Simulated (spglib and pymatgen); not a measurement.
Space group R-3c, hexagonal axes (No. 167); a = 8.027 Å, b = 8.027 Å, c = 20.907 Å, α = 90.00°, β = 90.00°, γ = 120.00°

```
atom  site  symmetry       x       y       z
----  ----  --------  ------  ------  ------
Er      6b       -3.  0.0000  0.0000  0.0000
Al     36f         1  0.1952  0.2053  0.1370
Al      6a        32  0.0000  0.0000  0.2500
Au     18e        .2  0.3251  0.3251  0.2500
```

Q: Decompose the zone-centre vibrations into irreducible representations and say which are IR or Raman active.

A: Point group -3m, 22 atoms in the primitive cell, 66 modes. Γ = 4A1g + 6A2g + 10Eg + 5A1u + 7A2u + 12Eu. Acoustic: A2u + Eu. IR active: 6A2u + 11Eu. Raman active: 4A1g + 10Eg. Silent: 6A2g + 5A1u. (Labels as in phonopy's character tables, standard setting.)

Coordinates from mp-16624 of the Materials Project (computed, not measured). By spglib and pymatgen, symprec 0.01 Å.
